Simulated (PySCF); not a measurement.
Gas-phase reaction: BCl3 + BO → BCl2 + BOCl

Computed with PySCF and rigid-rotor harmonic-oscillator thermochemistry at 1 bar. 'Table' is the NASA 1993 thermochemical table (part measured, part estimated). After a fit of one offset per element over all species, the range-separated, M06-2X, PBE0/def2-QZVP and CCSD(T)/def2-TZVPP enthalpies, where run, lie to one side of the table for BO (+18 kJ/mol), BCl2 (+48 kJ/mol), BOCl (-56 kJ/mol): a fault of the table's entry, another state or a shared error of the levels is possible; this was not checked at source. † marks an energy on the PBE0/def2-TZVP geometry and frequencies; other levels use their own. CCSD(T) freezes the core. 6-31G* has spherical d functions here. Open shells (unrestricted): BO (multiplicity 2), BCl2 (multiplicity 2); the rest are closed-shell singlets. For this reaction the table lies outside the span of B3LYP, CCSD(T), M06-2X, MP2, PBE0, r2SCAN, ωB97M-V, ωB97X-V in their largest bases here; which side is off was not settled. CCSD(T) isn't extrapolated to the basis-set limit; its ΔH°(298 K) is 0.2 kJ in def2-SVP and -5.2 kJ in def2-TZVPP. The harmonic model lacks anharmonicity and excited electronic states, which grow with temperature; levels with a mode under 35 cm⁻¹ are left out. The table's entry may be an old estimate for BO, BCl2, BOCl (not checked at source).

```json
[
 {"level": "table", "ΔH°(298 K), kJ": "7.2", "minus table": "-", "ΔG°(2000 K), kJ": "-28.2"},
 {"level": "BLYP/def2-TZVP†", "ΔH°(298 K), kJ": "-25.6", "minus table": "-32.8", "ΔG°(2000 K), kJ": "-51.8"},
 {"level": "CCSD(T)/def2-SVP†", "ΔH°(298 K), kJ": "0.2", "minus table": "-7.0", "ΔG°(2000 K), kJ": "-26.0"},
 {"level": "CCSD(T)/def2-TZVPP†", "ΔH°(298 K), kJ": "-5.2", "minus table": "-12.4", "ΔG°(2000 K), kJ": "-31.4"},
 {"level": "HF/6-31G*", "ΔH°(298 K), kJ": "-4.3", "minus table": "-11.5", "ΔG°(2000 K), kJ": "-31.9"},
 {"level": "M06-2X/def2-TZVP†", "ΔH°(298 K), kJ": "-5.1", "minus table": "-12.3", "ΔG°(2000 K), kJ": "-31.3"},
 {"level": "PBE/def2-TZVP†", "ΔH°(298 K), kJ": "-20.2", "minus table": "-27.4", "ΔG°(2000 K), kJ": "-46.4"},
 {"level": "PBE0/def2-QZVP†", "ΔH°(298 K), kJ": "-16.9", "minus table": "-24.1", "ΔG°(2000 K), kJ": "-43.1"},
 {"level": "LDA/def2-TZVP†", "ΔH°(298 K), kJ": "-15.7", "minus table": "-22.9", "ΔG°(2000 K), kJ": "-41.9"},
 {"level": "ωB97M-V/def2-TZVP†", "ΔH°(298 K), kJ": "-9.1", "minus table": "-16.3", "ΔG°(2000 K), kJ": "-35.3"}
]
```
